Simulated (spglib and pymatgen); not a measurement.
BaC₆ in P6₃/mmc

Space group P6₃/mmc (No. 194); a = b = 4.316 Å, c = 10.684 Å, α = β = 90.00°, γ = 120.00°

```json
[
 {"atom": "Ba", "site": "2c", "symmetry": "-6m2", "x": "0.3333", "y": "0.6667", "z": "0.2500"},
 {"atom": "C", "site": "12i", "symmetry": ".2.", "x": "0.0000", "y": "0.3335", "z": "0.0000"}
]
```

The cell is strained by -3 % along [111]; perpendicular directions and fractional coordinates are kept.

Q: What space group results, and how do the sites split?

A: Monoclinic, point group 2/m (order 4, from 24), Pearson symbol mS28. Geometry alone; nothing is said of energy. Sites in one of the equivalent settings:

Space group C2/c (No. 15); a = 4.299 Å, b = 7.476 Å, c = 10.409 Å, α = γ = 90.00°, β = 91.21°

```tsv
atom	site	symmetry	x	y	z
Ba	4e	2	0.0000	0.3333	0.2500
C	8f	1	0.1667	0.1667	0.0000
C	8f	1	0.3335	0.0000	0.0000
C	8f	1	0.1667	0.1667	0.5000
```

Coordinates from mp-1214417 of the Materials Project (computed, not measured). (spglib and pymatgen; tolerance 0.01 Å.)
